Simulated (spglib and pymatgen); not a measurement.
```cif
data_Co6Ge6Yb
_chemical_formula_sum 'Yb1 Co6 Ge6'
_space_group_name_H-M_alt 'P6/mmm'
_space_group_IT_number 191
_space_group_name_Hall '-P 6 2'
_cell_length_a 5.07475
_cell_length_b 5.07475
_cell_length_c 7.82962
_cell_angle_alpha 90.000
_cell_angle_beta 90.000
_cell_angle_gamma 120.000
loop_
_atom_site_label
_atom_site_type_symbol
_atom_site_symmetry_multiplicity
_atom_site_Wyckoff_symbol
_atom_site_fract_x
_atom_site_fract_y
_atom_site_fract_z
_atom_site_occupancy
Yb1 Yb 1 a 0.00000 0.00000 0.00000 1
Co1 Co 6 i 0.50000 0.50000 0.25076 1
Ge1 Ge 2 c 0.33333 0.66667 0.00000 1
Ge2 Ge 2 d 0.33333 0.66667 0.50000 1
Ge3 Ge 2 e 0.00000 0.00000 0.34208 1
```

Decompose the zone-centre vibrations into irreducible representations and say which are IR or Raman active.

Point group 6/mmm, 13 atoms in the primitive cell, 39 modes. Γ = 2A1g + 3B1g + B2g + 3E1g + 3E2g + 5A2u + B1u + B2u + 6E1u + E2u. Acoustic: A2u + E1u. IR active: 4A2u + 5E1u. Raman active: 2A1g + 3E1g + 3E2g. Silent: 3B1g + B2g + B1u + B2u + E2u. (Labels as in phonopy's character tables, standard setting.)

The structure is the DFT-relaxed one (GGA, GGA+U or r2SCAN) of Materials Project entry mp-1103535. By spglib and pymatgen, symprec 0.01 Å.
